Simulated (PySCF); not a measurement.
Te(SiMe3)(OSiH3), SMILES C[Si](C)(C)[Te]O[SiH3] (C₃H₁₂OSi₂Te), GFN2-xTB optimised geometry.

```
19

Te    -1.57     1.70     0.00
Si    -0.75    -0.70     0.00
C     -1.42    -1.56     1.57
C      1.16    -0.70     0.00
C     -1.41    -1.55    -1.58
H     -1.08    -2.59     1.61
H     -1.07    -1.07     2.47
H     -2.50    -1.57     1.59
H      1.56    -0.30     0.93
H      1.52    -0.08    -0.81
H      1.57    -1.70    -0.14
H     -1.20    -0.92    -2.44
H     -2.49    -1.70    -1.54
H     -0.95    -2.52    -1.75
O     -0.74     1.72    -1.85
Si    -0.82     2.86    -2.98
H     -2.21     3.11    -3.37
H     -0.05     2.21    -4.03
H     -0.23     4.12    -2.52
```

Density from PBE0/def2-SVP, def2 effective core potentials past Kr in PySCF at that geometry. The core electrons that the potentials of Te replace are not part of the density.

Minimum of the electron density along straight lines between bonded atoms, close to the bond critical point (lines longer than 1.1 times the sum of covalent radii, or with two minima, are not listed):

```json
[
 {"bond": "Te1–Si2", "length / Å": "2.537", "ρ at the minimum / e bohr⁻³": "…", "∇²ρ there / e bohr⁻⁵": "-0.06", "position (fraction from the first atom)": "0.66"},
 {"bond": "Si2–C3", "length / Å": "1.911", "ρ at the minimum / e bohr⁻³": "0.110", "∇²ρ there / e bohr⁻⁵": "0.30", "position (fraction from the first atom)": "0.38"},
 {"bond": "Si2–C4", "length / Å": "1.914", "ρ at the minimum / e bohr⁻³": "0.110", "∇²ρ there / e bohr⁻⁵": "0.29", "position (fraction from the first atom)": "0.38"},
 {"bond": "Si2–C5", "length / Å": "1.911", "ρ at the minimum / e bohr⁻³": "0.111", "∇²ρ there / e bohr⁻⁵": "0.28", "position (fraction from the first atom)": "0.38"},
 {"bond": "C3–H6", "length / Å": "1.084", "ρ at the minimum / e bohr⁻³": "0.272", "∇²ρ there / e bohr⁻⁵": "-0.98", "position (fraction from the first atom)": "0.62"},
 {"bond": "C3–H7", "length / Å": "1.085", "ρ at the minimum / e bohr⁻³": "0.272", "∇²ρ there / e bohr⁻⁵": "-0.98", "position (fraction from the first atom)": "0.62"},
 {"bond": "C3–H8", "length / Å": "1.085", "ρ at the minimum / e bohr⁻³": "0.273", "∇²ρ there / e bohr⁻⁵": "-0.98", "position (fraction from the first atom)": "0.63"},
 {"bond": "C4–H9", "length / Å": "1.087", "ρ at the minimum / e bohr⁻³": "0.272", "∇²ρ there / e bohr⁻⁵": "-0.97", "position (fraction from the first atom)": "0.63"},
 {"bond": "C4–H10", "length / Å": "1.086", "ρ at the minimum / e bohr⁻³": "0.273", "∇²ρ there / e bohr⁻⁵": "-0.99", "position (fraction from the first atom)": "0.63"},
 {"bond": "C4–H11", "length / Å": "1.086", "ρ at the minimum / e bohr⁻³": "0.271", "∇²ρ there / e bohr⁻⁵": "-0.96", "position (fraction from the first atom)": "0.62"},
 {"bond": "C5–H12", "length / Å": "1.086", "ρ at the minimum / e bohr⁻³": "0.273", "∇²ρ there / e bohr⁻⁵": "-1.00", "position (fraction from the first atom)": "0.63"},
 {"bond": "C5–H13", "length / Å": "1.087", "ρ at the minimum / e bohr⁻³": "0.272", "∇²ρ there / e bohr⁻⁵": "-0.97", "position (fraction from the first atom)": "0.63"},
 {"bond": "C5–H14", "length / Å": "1.086", "ρ at the minimum / e bohr⁻³": "0.271", "∇²ρ there / e bohr⁻⁵": "-0.96", "position (fraction from the first atom)": "0.62"},
 {"bond": "Te1–O15", "length / Å": "2.025", "ρ at the minimum / e bohr⁻³": "…", "∇²ρ there / e bohr⁻⁵": "…", "position (fraction from the first atom)": "0.50"},
 {"bond": "O15–Si16", "length / Å": "1.606", "ρ at the minimum / e bohr⁻³": "0.134", "∇²ρ there / e bohr⁻⁵": "1.16", "position (fraction from the first atom)": "0.59"},
 {"bond": "Si16–H17", "length / Å": "1.464", "ρ at the minimum / e bohr⁻³": "0.118", "∇²ρ there / e bohr⁻⁵": "0.33", "position (fraction from the first atom)": "0.49"},
 {"bond": "Si16–H18", "length / Å": "1.458", "ρ at the minimum / e bohr⁻³": "0.119", "∇²ρ there / e bohr⁻⁵": "0.33", "position (fraction from the first atom)": "0.49"},
 {"bond": "Si16–H19", "length / Å": "1.464", "ρ at the minimum / e bohr⁻³": "0.118", "∇²ρ there / e bohr⁻⁵": "0.33", "position (fraction from the first atom)": "0.49"}
]
```

Task: Some entries are withheld; supply them.

Result: 
- Te1–Si2, ρ at the minimum / e bohr⁻³: 0.077
- Te1–O15, ρ at the minimum / e bohr⁻³: 0.101
- Te1–O15, ∇²ρ there / e bohr⁻⁵: 0.37
